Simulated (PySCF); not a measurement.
Gas-phase reaction: 2 SnHCl + C₃H₄ (cyclic) ⇌ 2 SnH₃Cl + 3 C

Computed with PySCF (xtb for GFN2) and rigid-rotor harmonic-oscillator thermochemistry at 1 bar. † marks an energy on the PBE0/def2-TZVP geometry and frequencies; other levels use their own. Open shells (unrestricted): C (multiplicity 3, electronic degeneracy 9); the rest are closed-shell singlets. GFN2 has no spin-polarisation term. Spin-orbit splitting is ignored; it lowers the true energy and changes the entropy of C. B3LYP is the form with VWN-RPA correlation. Sn: scalar-relativistic def2 core potential, no spin-orbit coupling. SnHCl, SnH₃Cl: computed as isolated molecules; such fragments, hydroxides, amides, oligomers or adducts are transient or little studied in the gas. The harmonic model lacks anharmonicity and excited electronic states, which grow with temperature; levels with a mode under 35 cm⁻¹ are left out.

ΔH° and ΔS° at 298 K: B3LYP/def2-TZVP† 1819 kJ, 236 J/K; BLYP/def2-TZVP† 1856 kJ, 236 J/K; GFN2-xTB 2711 kJ, 236 J/K.

With the heat capacities included, give log10 K (1 bar) at 600, 1000, 1200, 1600, 2000 K from B3LYP/def2-TZVP†, BLYP/def2-TZVP†, GFN2-xTB.


| T (K) | B3LYP/def2-TZVP† | BLYP/def2-TZVP† | GFN2-xTB |
|---|---|---|---|
| 600 | -145.6 | -148.8 | -223.2 |
| 1000 | -81.7 | -83.6 | -128.2 |
| 1200 | -65.6 | -67.2 | -104.4 |
| 1600 | -45.4 | -46.6 | -74.5 |
| 2000 | -33.3 | -34.3 | -56.5 |
